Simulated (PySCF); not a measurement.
Gas-phase reaction: 2 N + 4 C3H6 (cyclic) → 2 (CH3)3N + C6H6

Energies from PySCF, thermal terms from the rigid-rotor harmonic-oscillator model, ideal gas at 1 bar. † marks an energy on the PBE0/def2-TZVP geometry and frequencies; other levels use their own. MP2 freezes the core. Open shells (unrestricted): N (multiplicity 4); the rest are closed-shell singlets. MP2 isn't extrapolated to the basis-set limit; its ΔH°(298 K) is -1061.0 kJ in def2-SVP and -1122.5 kJ in def2-TZVPP. The harmonic model lacks anharmonicity and excited electronic states, which grow with temperature; levels with a mode under 35 cm⁻¹ are left out. Internal rotation in (CH3)3N is treated as a harmonic vibration of one conformer, which makes the entropy rough.

ΔH° and ΔS° at 298 K: BLYP/def2-TZVP† -1171 kJ, -410 J/K; HF/def2-TZVP† -604 kJ, -410 J/K; MP2/def2-TZVPP† -1123 kJ, -410 J/K; PBE/def2-SVP -1222 kJ, -411 J/K; PBE/def2-TZVP† -1188 kJ, -410 J/K; PBE0/def2-SVP† -1134 kJ, -410 J/K.

Question: With the heat capacities included, give log10 K (1 bar) at 600, 800, 1000, 1800, 2500 K from BLYP/def2-TZVP†, HF/def2-TZVP†, MP2/def2-TZVPP†, PBE/def2-SVP, PBE/def2-TZVP†, PBE0/def2-SVP†.

Answer: 
| T (K) | BLYP/def2-TZVP† | HF/def2-TZVP† | MP2/def2-TZVPP† | PBE/def2-SVP | PBE/def2-TZVP† | PBE0/def2-SVP† |
|---|---|---|---|---|---|---|
| 600 | 80.5 | 31.1 | 76.3 | 84.8 | 82.0 | 77.2 |
| 800 | 55.0 | 17.9 | 51.8 | 58.2 | 56.1 | 52.5 |
| 1000 | 39.7 | 10.0 | 37.1 | 42.2 | 40.6 | 37.7 |
| 1800 | 12.6 | -3.8 | 11.2 | 14.0 | 13.1 | 11.5 |
| 2500 | 3.3 | -8.6 | 2.3 | 4.2 | 3.7 | 2.5 |
